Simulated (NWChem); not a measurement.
# CH₃NOSn; SMILES O=C=[N][SnH3]

All runs: NWChem. The geometry was optimised at PBE-D3(BJ)/def2-SVP. def2 effective core potentials on Sn; no spin-orbit coupling.

For level PBE0/STO-3G (all-electron, non-relativistic):

| Quantity | Value |
|---|---|
| highest occupied level (eV) | -4.32 |
| orbital gap (eV) | 8.39 |
| dipole (D) | 3.56 |

**Question.** What are these values for level PBE0/def2-SVP (core potentials)?

**Answer.** The highest occupied level (eV) is -8.01 and the orbital gap (eV) is 7.48. The dipole (D) is 3.87.
